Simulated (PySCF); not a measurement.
Computed IR spectrum (relative IR intensity) of a molecule C3H8ClFSi. Coordinates come from a PBE-D3(BJ)/def2-SVP optimisation. Other conformers were not sampled. Method: PBE-D3(BJ)/def2-SVP in PySCF 2.14.0. Frequencies are harmonic and unscaled.

| ν (cm⁻¹) | relative intensity |
|---|---|
| 229 | 8.6 |
| 277 | 4.2 |
| 588 | 6.8 |
| 633 | 5.8 |
| 683 | 12 |
| 701 | 16 |
| 724 | 5.0 |
| 747 | 65 |
| 807 | 4.2 |
| 859 | 100 |
| 890 | 31 |
| 919 | 99 |
| 999 | 7.8 |
| 1080 | 6.1 |
| 1144 | 23 |
| 1221 | 24 |
| 1243 | 8.9 |
| 1261 | 18 |
| 1356 | 5.8 |
| 1384 | 3.2 |
| 2168 | 84 |
| 2964 | 5.7 |
| 3003 | 14 |
| 3026 | 3.9 |
| 3067 | 5.3 |
| 3073 | 2.5 |

Q: Pick the molecule that these values belong to.
A. C[C@@H](F)C[SiH2]Cl
B. C[C@@](F)([SiH3])CCl
C. CC[C@H](F)[SiH2]Cl
D. C[Si@H](F)CCCl

A: D, C[Si@H](F)CCCl
